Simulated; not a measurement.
Related cells compared by their work function (top / bottom face where they differ).

Cell A: a slab of ZrN (rock salt, Fm-3m) cut along (100), 8 atoms, oblique cell of 3.25 × 4.59 Å (10.6 Å²), symmetry P4/nmm within 0.02 Å, 7.0 Å thick under 16 Å of vacuum, in-plane vectors held at the crystal's; planes from bottom to top: ZrN × 4; all atoms within 0.5 Å of the crystal's sites, in a cell too small to show a reconstruction; partly filled levels (a metallic host or states in the gap) with PBE; spin state with PBE: run without spin, k-point mesh 13×9×1.
```yaml
crystal:
  lattice:
    - [3.24895, 0.00000, 0.00000]
    - [-3.24895, 3.24895, 0.00000]
    - [0.00000, 0.00000, 22.89206]
  atoms:
    - { symbol: N, position: [0.00000, 0.00000, 0.44816] }
    - { symbol: N, position: [0.00000, 0.50000, 0.34781] }
    - { symbol: N, position: [0.00000, 0.00000, 0.65219] }
    - { symbol: N, position: [0.00000, 0.50000, 0.55184] }
    - { symbol: Zr, position: [0.00000, 0.00000, 0.35439] }
    - { symbol: Zr, position: [0.00000, 0.50000, 0.45118] }
    - { symbol: Zr, position: [0.00000, 0.00000, 0.54882] }
    - { symbol: Zr, position: [0.00000, 0.50000, 0.64561] }
```

Cell B: a slab of ZrN (rock salt, Fm-3m) cut along (100), 9 atoms, oblique cell of 3.25 × 4.59 Å (10.6 Å²), symmetry P4mm within 0.02 Å, 9.3 Å thick under 15 Å of vacuum, in-plane vectors held at the crystal's; planes from bottom to top: ZrN × 3 | N | Zr | O; added, foreign or displaced atoms, above the top plane: O bound to 1 Zr at 1.73 Å; partly filled levels (a metallic host or states in the gap) with PBE; spin state with PBE: run without spin, k-point mesh 13×9×1.
```
Zr4N4O
1.0
    3.24895     0.00000     0.00000
   -3.24895     3.24895     0.00000
    0.00000     0.00000    24.74455
N Zr O
4 4 1
Direct
  0.00000   0.00000   0.41071
  0.00000   0.50000   0.31421
  0.00000   0.00000   0.59494
  0.00000   0.50000   0.50152
  0.00000   0.00000   0.32069
  0.00000   0.50000   0.40964
  0.00000   0.00000   0.51243
  0.00000   0.50000   0.62168
  0.00000   0.50000   0.69140
```

All numbers come from an electronic-structure code, plane waves with PAW, its PAW set soft_1, cutoff 420 eV, 500 eV for r2SCAN. The structures are at rest with PBE, within the held lattices; other levels are single points on them. Neutral cells; Fermi-Dirac smearing of at most 0.05 eV in the solids, energies taken to zero width. The lattices are those relaxed with PBE, so at other levels the solids can be strained, which adds to the spread. The structures are the rest points that the relaxations reached, not proven lowest. No correction for cell size. Spin-orbit coupling is left out. A dispersion term ran beside these levels; it doesn't touch the electrons. Vacuum level less Fermi level; the slabs are metallic.

Give the work function (top / bottom face where they differ) (eV) at the level r2SCAN, cell by cell.


```json
[
 {"system": "A", "r2SCAN": "1.98"},
 {"system": "B", "r2SCAN": "10.15 / 2.17"}
]
```

With r2SCAN the top face's value of B exceeds that of A by 8.17 eV.

How do the other levels compare?


| system | PBE |
|---|---|
| A | 2.14 |
| B | 9.86 / 2.33 |

With PBE the top face's value of B exceeds that of A by 7.72 eV.
